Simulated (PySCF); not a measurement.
Al₄Li, SMILES [Al]12[Al]3[Li-]14[Al]2[Al]43 (connectivity only; charge and spin as stated), charge -1, multiplicity 1. Heavy atoms are numbered as in [Al:1]12[Al:2]3[Al:3]4[Al:4]1[Li-:5]234.

Geometry optimised at ωB97X-D3(BJ)/def2-SVPD. The geometry has at least one imaginary mode, so it is a saddle point at that level.

These are PBE0/def2-TZVPD in PySCF values and carry that method's errors.

Mulliken values depend strongly on the basis, most of all with diffuse functions as here. ESP charges are fitted to the potential on shells at 1.4 to 2.0 van der Waals radii. Atomic charges (e), one atom of each kind:

| atom | Mulliken | ESP fit | meta-Löwdin | IAO |
|---|---|---|---|---|
| Al1 | -0.34 | -0.30 | -0.35 | [?] |
| Li5 | 0.37 | 0.20 | 0.41 | [?] |

Some entries are withheld; supply them. (An estimate is asked for; the answer gives what the named calculation found.)


- Al1, IAO: -0.37
- Li5, IAO: 0.46
